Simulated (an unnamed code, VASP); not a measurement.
# SnTe2 (1T SnTe2 monolayer) in two plane-wave programs, part 2 of 2

Aim: how closely do two programs agree when they are given the same cell, functional and k mesh? Of the first pair: The structure shown is the start of the unnamed-code relaxation below; VASP solves that cell, so the two are compared at the walk's first step.

VASP 6.6.1 and the unnamed code.

So far. Step 4 (Side by side): The forces differ by 19 meV/Å r.m.s., which is 1.2 % of the r.m.s. force of 1.642 eV/Å (both taken over all components). Where the cell holds vacuum, a pressure given here is an average over it and none of the material. Step 5 (unnamed code: relaxation, PBE): This is the run of step 2 again, met here at its other cell.

### 7. Side by side

What differs besides the data sets and the points named for the pairs above, as far as they apply: the data sets hold 46 valence electrons in the unnamed code (on its PAW soft_1 files) and 26 in VASP; the cutoff is 420 eV in the unnamed code and 500 eV in VASP; the unnamed code's pressure holds a Pulay correction, VASP's none. Total energies have different zeros and are not compared.

Compared:

```tsv
quantity	unnamed code	VASP	difference
pressure (GPa)	-0.01	0.00	0.00
```

The largest component of a force difference here is 10 meV/Å. Where the cell holds vacuum, a pressure given here is an average over it and none of the material.

### 8. The unnamed code: relaxation, PBE

This run makes the geometry at which the two programs are then compared.

The structure compared here is the end of the unnamed-code relaxation.

input.yaml reads:

```yaml
crystal:
  lattice:
    - [4.1126696952, 0.0, 0.0]
    - [-2.0563348476, 3.5616764335, 0.0]
    - [0.0, 0.0, 16.2]
  atoms:
    - { symbol: Sn, position: [0.0, 0.0, 0.5] }
    - { symbol: Te, position: [0.3333333333, 0.6666666667, 0.611808302] }
    - { symbol: Te, position: [0.6666666667, 0.3333333333, 0.388191698] }
kpoints:
  mp_grid: { grid: [7, 7, 1] }
scf:
  occupations: { method: fermi_dirac, width: 0.05 }
  max_iter: 100
  lower_state_search: "off"
hamiltonian:
  xc: pbe
  pseudopotentials: { kind: paw, paw: { folder: soft_1 } }
relax:
  adjacent_minimum: "off"
  f_tol: 0.01
  max_steps: 60
  cell: { fix: [c, alpha, beta] }
```

Started as:

```
dft run input.yaml --threads 4 --pin off --max-ram 10240MiB --backend cpu --events-out ev --progress --plain --runs-dir out
```

Numbers of over 12 decimals in the logs are rounded to 6 here.

Log:

```text
[...]
Crystal: 3 atoms, lattice volume = 237.298 Å³
Basis set: ecut = 420 eV, 4615 PW (Γ), exchange–correlation on 60×60×240 points (8 copies of the dense FFT grid, shifted against one another)
Bands: 28, of which v1, the nominal top of the filled ones, is band 23 counted from 1 (22 counted from 0)
Symmetry: 12 space group operations
[...]
k-points: 8 of 49
[...]
0.000000      -0.000000       0.000269
  P = ⅓ Tr σ = -0.0019 GPa (-0.019 kbar)
--- Relaxed structure (4 steps of the walk, 3 accepted, 1 SCFs on fresh bases) ---
[...]
cell:  # Å, volume = 237.1403 Å³
    - [4.111307, 0.0, 0]
    - [-2.055653, 3.560496, 0]
    - [0, 0, 16.2]
  atoms:
    - { symbol: Sn, position: [0, 0, 0.500000] }
    - { symbol: Te, position: [0.333333, 0.666667, 0.611200] }
    - { symbol: Te, position: [0.666667, 0.333333, 0.388800] }
[key lines of the parts left out:]
SCF converged after 7 iterations
Free energy (F): -19984.632369 eV
Fermi energy:    0.438954 eV
```

Wall time 3.4 s (4 threads of Arm Neoverse V2, shared host); peak memory 0.51 GiB.

### 9. VASP: single point, PBE, cell relaxed in part, pair 3

The same cell, functional, mesh and smearing now go to VASP, with its own data sets.

INCAR reads:

```
SYSTEM = SnTe2
PREC = Accurate
ENCUT = 500
EDIFF = 1E-06
NELM = 120
ISMEAR = -1
SIGMA = 0.05
LREAL = .FALSE.
ALGO = Normal
GGA = PE
NBANDS = 19
LORBIT = 11
LWAVE = .FALSE.
LCHARG = .FALSE.
ISIF = 2
LASPH = .TRUE.
GGA_COMPAT = .FALSE.
```

POSCAR reads:

```
SnTe2
1.0
    4.1113069465      0.0000000000      0.0000000000
   -2.0556534733      3.5604962585      0.0000000000
    0.0000000000      0.0000000000     16.2000000000
Sn Te
1 2
Direct
    0.0000000000      0.0000000000      0.5000000000
    0.3333333333      0.6666666667      0.6112004381
    0.6666666667      0.3333333333      0.3887995619
```

KPOINTS reads:

```
Automatic mesh
0
Gamma
7 7 1
0 0 0
```

The projector-augmented-wave data sets are Sn_d and Te (PBE family, release 64).

Started as:

```
mpirun -np 1 vasp_std
```

Log:

```text
[... set-up lines as in an earlier step ...]
 entering main loop
       N       E                     dE             d eps       ncg     rms          rms(c)
DAV:   1     0.170658558010E+03    0.17066E+03   -0.10812E+04   328   0.109E+03
DAV:   2     0.530561551682E+01   -0.16535E+03   -0.16187E+03   383   0.237E+02
DAV:   3    -0.985311342851E+01   -0.15159E+02   -0.15030E+02   373   0.876E+01
DAV:   4    -0.104244525920E+02   -0.57134E+00   -0.56965E+00   438   0.182E+01
[...]
DAV:  17    -0.103608462110E+02   -0.32757E-05   -0.54514E-08   308   0.134E-03    0.206E-03
DAV:  18    -0.103608477390E+02   -0.15279E-05   -0.46874E-08   277   0.988E-04    0.459E-04
DAV:  19    -0.103608478984E+02   -0.15941E-06   -0.60509E-09   276   0.539E-04
   1 F= -.10360848E+02 E0= -.10353019E+02  d E =-.156586E-01
```

OUTCAR, selected parts (step 9):

```text
  Total       -0.0067711     -0.0067711      0.0238070      0.0000000      0.0000000      0.0000000
  in kB       -0.0457474     -0.0457474      0.1608461      0.0000000      0.0000000      0.0000000
  external PRESSURE =       0.0231171 kB  Pullay stress =       0.0000000 kB

 POSITION                                       TOTAL-FORCE (eV/Angst)
 -----------------------------------------------------------------------------------
      0.00000      0.00000      8.10000         0.000000      0.000000      0.000000
     -0.00000      2.37366      9.90145        -0.000000     -0.000000      0.009984
      2.05565      1.18683      6.29855         0.000000      0.000000     -0.009984
 -----------------------------------------------------------------------------------
    total drift:                                0.000000      0.000000     -0.000000

  FREE ENERGIE OF THE ION-ELECTRON SYSTEM (eV)
  ---------------------------------------------------
  free  energy   TOTEN  =       -10.3608478984 eV

  energy  without entropy=      -10.3451893381  energy(sigma->0) =      -10.35301862

[... 3 further parts left out ...]
[key lines of the parts left out:]
E-fermi :  -0.6906
```

### 10. Comparison

What differs besides the data sets and the points named for the pairs above, as far as they apply: the data sets hold 46 valence electrons in the unnamed code (on its PAW soft_1 files) and 26 in VASP. Total energies have different zeros and are not compared.

Both answers:

```tsv
quantity	unnamed code	VASP	difference
pressure (GPa)	0.00	0.00	0.00
```

The largest component of a force difference here is 10 meV/Å. Where the cell holds vacuum, a pressure given here is an average over it and none of the material.

### 11. Outcome

* r.m.s. force difference (single point, PBE, start cell, pair 1): 1.2 % of the r.m.s. force
* difference in pressure (single point, PBE, cell relaxed in part, pair 2): -0.0034 GPa
* difference in pressure (single point, PBE, cell relaxed in part, pair 3): -0.0042 GPa

What this shows: The r.m.s. force difference is 1.2 % of the r.m.s. force (single point, PBE, start cell, pair 1), within the 3 % picked in this series as the mark of a large difference. The data sets hold unlike numbers of valence electrons (46 in the unnamed code and 26 in VASP), so part of the differences may come from the potentials. 1 further pair of this series is not shown here. How closely two codes agree says nothing of how well the functional describes the real material.

[Lines on the potential files, build, host, timing and source positions are cut from VASP's logs without a mark.]

[Logs are printed without paths, hosts, clocks, repeated set-up lines and the standing remarks that a program may print on its own settings, such as how far it seeks lower states.]

[Hosts, paths, dates, database ids (printed as entryN), source tags and the programs' standing remarks are cut or masked in the printed files.]

[VASP runs that did not converge can be left out without a line of their own.]
